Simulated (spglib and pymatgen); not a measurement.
Space group P3m1 (No. 156); a = b = 4.6129 Å, c = 11.1801 Å, α = β = 90.00°, γ = 120.00°

| atom | site | symmetry | x | y | z |
|---|---|---|---|---|---|
| Mn | 1b | 3m. | 0.3333 | 0.6667 | 0.6628 |
| Hg | 1a | 3m. | 0.0000 | 0.0000 | 0.9967 |
| Hg | 1c | 3m. | 0.6667 | 0.3333 | 0.3383 |
| Te | 1a | 3m. | 0.0000 | 0.0000 | 0.2506 |
| Te | 1c | 3m. | 0.6667 | 0.3333 | 0.5940 |
| Te | 1b | 3m. | 0.3333 | 0.6667 | 0.9075 |

Task: List the spots of the zero-order Laue zone for the beam along [110].

Result: one of each Friedel pair, out to 0.51 1/Å (kinematic intensities, thin crystal, no double diffraction; above 0.5 % of the strongest):

```tsv
hkl	g (1/Å)	d (Å)	I (%)
002	0.179	5.590	1.3
1 -1 0	0.250	3.995	1.3
1 -1 1	0.266	3.762	1.1
1 -1 -1	0.266	3.762	96
003	0.268	3.727	96
1 -1 -2	0.308	3.250	1.4
004	0.358	2.795	0.8
1 -1 3	0.367	2.725	1.8
1 -1 -3	0.367	2.725	3.9
1 -1 4	0.437	2.290	3.8
1 -1 -4	0.437	2.290	100
005	0.447	2.236	0.8
2 -2 0	0.501	1.997	0.9
2 -2 1	0.509	1.966	39
2 -2 -1	0.509	1.966	0.8
1 -1 5	0.513	1.951	37
```

Coordinates from mp-1221591 of the Materials Project (computed, not measured). Analysis: spglib and pymatgen, 0.01 Å.
